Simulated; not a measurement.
Output of an unnamed-code run (abridged):

```
WARN the atoms were moved onto the symmetric positions of the space group found under crystal.symmetry.tolerance 1.0e-5 (fractional …
WARN dft: RAYON_NUM_THREADS=1 ignored (pool sized by the plan → 1); use --threads N
Pseudopotentials: kind: paw
Pseudopotential: Sr, paw, valence charge 10
Pseudopotential: P, paw, valence charge 5
Pseudopotential: O, paw, valence charge 6
Crystal: 14 atoms, lattice volume = 647.644 Å³
Basis set: ecut = 420 eV, 12625 PW (Γ), exchange–correlation on 72×72×384 points (8 copies of the dense FFT grid, shifted against one another)
Bands: 70, of which v1, the nominal top of the filled ones, is band 56 counted from 1 (55 counted from 0)
Symmetry: 16 space group operations
Space group: P4/nmm (ITA 129), of the structure as read, at distance tolerance 8.7e-5 Å
k-points: 3 of 9
PAW frozen core: Sr, regenerated for the run's functional, and the local potential with it
PAW frozen core: P, regenerated for the run's functional, and the local potential with it
PAW frozen core: O, regenerated for the run's functional, and the local potential with it
Initial density: superposition of atomic densities (neutral atoms: chi_scale 0, normalization atom), corrected by the library's trained network
Initial wavefunctions: pseudopotential atomic-orbital guess
Eigensolver: davidson
Functional: x = pbesol(κ = 0.804, μ = 0.12345679012345678), c = pbesol(β = 0.046)
SCF iter   1: F=—  HF=-32034.632062 eV  |F-HF|=—  |Δ(HF+E_count)|=         —  Δρ=6.26e-3  dr2=2.94e-1  ethr=1.77e-3  ⟨swp⟩=19.0  Hψ=1779  notcnv=0
all-band conjugate gradients solve this SCF's bands
preconditioner: auto → Resta (q_TF=auto, 2.036 Å⁻¹)
SCF iter   2: F=—  HF=-32034.582389 eV  |F-HF|=—  |Δ(HF+E_count)|=   4.97e-2  Δρ=3.50e-3  dr2=5.79e-2  ethr=2.62e-4  ⟨swp⟩=3.0  Hψ=435  notcnv=0  defer=12
SCF iter   3: F=—  HF=-32034.571178 eV  |F-HF|=—  |Δ(HF+E_count)|=   1.12e-2  Δρ=7.25e-4  dr2=5.07e-3  ethr=5.17e-5  ⟨swp⟩=2.0  Hψ=333  notcnv=0  defer=12
SCF iter   4: F=—  HF=-32034.571234 eV  |F-HF|=—  |Δ(HF+E_count)|=   5.53e-5  Δρ=2.06e-4  dr2=6.15e-4  ethr=4.53e-6  ⟨swp⟩=2.0  Hψ=250  notcnv=0  defer=12
SCF iter   5: F=—  HF=-32034.571450 eV  |F-HF|=—  |Δ(HF+E_count)|=   2.17e-4  Δρ=5.54e-5  dr2=7.44e-5  ethr=5.49e-7  ⟨swp⟩=2.0  Hψ=274  notcnv=0  defer=12
SCF iter   6: F=—  HF=-32034.571911 eV  |F-HF|=—  |Δ(HF+E_count)|=   4.60e-4  Δρ=2.71e-5  dr2=2.27e-5  ethr=6.65e-8  ⟨swp⟩=2.7  Hψ=306  notcnv=0  defer=12
SCF iter   7: F=—  HF=-32034.571928 eV  |F-HF|=—  |Δ(HF+E_count)|=   1.69e-5  Δρ=8.37e-6  dr2=1.47e-6  ethr=2.03e-8  ⟨swp⟩=2.3  Hψ=241  notcnv=0  defer=12
SCF iter   8: F=—  HF=-32034.571930 eV  |F-HF|=—  |Δ(HF+E_count)|=   1.86e-6  Δρ=3.00e-6  dr2=2.18e-7  ethr=1.31e-9  ⟨swp⟩=2.7  Hψ=340  notcnv=0  defer=12
SCF iter   9: F=-32034.571930 eV  HF=-32034.571930 eV  |F-HF|=8.15e-10  |Δ(HF+E_count)|=   5.05e-9  Δρ=1.20e-6  dr2=2.16e-8  ethr=8.93e-11  ⟨swp⟩=17.3  Hψ=1232  notcnv=0
SCF 1 converged in 9 iterations: F = -32034.571930 eV  dr2 = 2.16e-8
SCF converged after 9 iterations
Free energy (F): -32034.571930 eV
Harris-Foulkes:  -32034.571930 eV  (|F-HF|=8.15e-10)
Internal energy: -32034.571926 eV  (E = F + TS)
E sigma→0 (E₀):  -32034.571928 eV
Entropy (-TS):   -0.000003 eV (-0.000 meV/atom)
Fermi energy:    3.497940 eV
--- Per-component energies (eV) ---
  E_band       = -1234.396780
  E_kinetic    = 2581.453030
  E_local      = -50191.333071  (includes V_loc(G=0)·N_el)
  E_nonlocal   = 1857.624715
  E_hartree    = 23335.911365
  E_xc         = -1761.709873
  E_vxc        = -1720.268979  (∫ρ·V_xc dr)
  E_paw        = -23675.814941  (= ΣΔE_a)
  E_vpaw       = -433.698066  (= ΣTr[D̂ρ^β])
  E_aug_tail   = 0.004821  (compensation charges beyond the density's cutoff)
  E_ewald      = 15817.962288
  E_core_change = 1.329739  (= ΣΔE_core)
  E_smearing   = -0.000003  (= −TS)
  E_closure    = 0.000000  (closes the sum)
  Σ components = -32034.571930   (vs F -32034.571930, Δ=0.00e0)
--- Forces (eV/Å), atoms counted from 1 ---
  atom   1  Sr     0.00000000     0.00000000    -0.57622985
  atom   2  Sr     0.00000000     0.00000000     0.57622985
  atom   3  Sr     0.00000000     0.00000000     0.01247914
  atom   4  Sr     0.00000000     0.00000000     0.01247914
  atom   5  P      0.00000000     0.00000000    -0.00513122
  atom   6  P      0.00000000     0.00000000     0.00513122
  atom   7  O      0.00000000     0.00000000     0.22319708
  atom   8  Sr     0.00000000     0.00000000     0.03420256
  atom   9  Sr     0.00000000     0.00000000    -0.03420256
  atom  10  Sr     0.00000000     0.00000000    -0.01247914
  atom  11  Sr     0.00000000     0.00000000    -0.01247914
  atom  12  P      0.00000000     0.00000000     0.01263847
  atom  13  P      0.00000000     0.00000000    -0.01263847
  atom  14  O      0.00000000     0.00000000    -0.22319708
  max |Σ_I F_I| component: 2.78e-17 eV/Å
--- Stress (GPa, compression-positive) ---
       -2.231089       0.000000       0.000000
        0.000000      -2.231089       0.000000
        0.000000       0.000000      -1.447867
  P = ⅓ Tr σ = -1.9700 GPa (-19.700 kbar)
  The stress holds the Pulay correction. Without it, at fixed plane waves, as pw.x and ABINIT print it: P = -2.0137 GPa
--- Band table (eV) ---
  k-point 0: bands = ["-33.0654", "-33.0654", "-32.1223", "-32.1096", "-31.2962", "-31.2962", "-31.1263", "-31.1263", "-15.2814", "-15.2811", "-14.9793", "-14.9793", "-14.9793", "-14.9793", "-14.5064", "-14.4827", "-14.1884", "-14.1884", "-14.1215", [...]
  k-point 1: bands = ["-33.0648", "-33.0648", "-32.1183", "-32.1119", "-31.2525", "-31.2525", "-31.1675", "-31.1675", "-15.4770", "-15.4761", "-15.0093", "-15.0093", "-14.9760", "-14.9760", "-14.9398", "-14.9377", "-14.2243", "-14.1738", "-14.1633", [...]
  k-point 2: bands = ["-33.0641", "-33.0641", "-32.1158", "-32.1127", "-31.2293", "-31.2293", "-31.1868", "-31.1868", "-15.8576", "-15.8571", "-15.0686", "-15.0684", "-14.9994", "-14.9994", "-14.9974", "-14.9973", "-14.2174", "-14.2054", "-14.1779", [...]
```

The structure:

```
CELL_PARAMETERS angstrom
      4.83833     0.00000     0.00000
      0.00000     4.83833     0.00000
      0.00000     0.00000    27.66591
ATOMIC_POSITIONS crystal
  Sr 0.50000 0.50000 0.74698
  Sr 0.00000 0.00000 0.25302
  Sr 0.00000 0.50000 0.64526
  Sr 0.50000 0.00000 0.64526
  P  0.50000 0.50000 0.27626
  P  0.00000 0.00000 0.72374
  O  0.50000 0.50000 0.64526
  Sr 0.00000 0.00000 0.45646
  Sr 0.50000 0.50000 0.54354
  Sr 0.50000 0.00000 0.35474
  Sr 0.00000 0.50000 0.35474
  P  0.00000 0.00000 0.56679
  P  0.50000 0.50000 0.43322
  O  0.00000 0.00000 0.35474
```

Reconstruct the input of this run.

Other spellings and defaults could give the same log, and not every line can be read from it. The input that was run (DFT, PBEsol, plane waves, default PAW files made with PBE):

Input for the unnamed code:
```yaml
crystal:
  lattice:
    - [4.83833200, 0.00000000, 0.00000000]
    - [0.00000000, 4.83833200, 0.00000000]
    - [0.00000000, 0.00000000, 27.66591100]
  atoms:
    - { symbol: Sr, position: [0.50000000, 0.50000000, 0.74698100] }
    - { symbol: Sr, position: [0.00000000, 0.00000000, 0.25301900] }
    - { symbol: Sr, position: [0.00000000, 0.50000000, 0.64526300] }
    - { symbol: Sr, position: [0.50000000, 0.00000000, 0.64526300] }
    - { symbol: P, position: [0.50000000, 0.50000000, 0.27626100] }
    - { symbol: P, position: [0.00000000, 0.00000000, 0.72373900] }
    - { symbol: O, position: [0.50000000, 0.50000000, 0.64526300] }
    - { symbol: Sr, position: [0.00000000, 0.00000000, 0.45645700] }
    - { symbol: Sr, position: [0.50000000, 0.50000000, 0.54354300] }
    - { symbol: Sr, position: [0.50000000, 0.00000000, 0.35473700] }
    - { symbol: Sr, position: [0.00000000, 0.50000000, 0.35473700] }
    - { symbol: P, position: [0.00000000, 0.00000000, 0.56678800] }
    - { symbol: P, position: [0.50000000, 0.50000000, 0.43321500] }
    - { symbol: O, position: [0.00000000, 0.00000000, 0.35473700] }
basis:
  ecutwfc: 420.0 eV
kpoints:
  mp_grid:
    grid: [3, 3, 1]
hamiltonian:
  xc: pbesol
  pseudopotentials:
    kind: paw
scf:
  occupations:
    method: fermi_dirac
    width: 0.05 eV
output:
  forces: true
  eigenvalues: true
  stress: true
```

The starting cell comes from a database of computed structures (which also holds hypothetical and non-ambient phases and stackings), without a prior relaxation at this level. The slab is cut from that crystal, and its faces are unrelaxed. Its lattice was rescaled by up to half a per cent. Spin polarisation is off, though cut faces can carry moments; a gap of a slab can lie between surface states.

The unnamed code is a quantum-chemistry and plane-wave program.
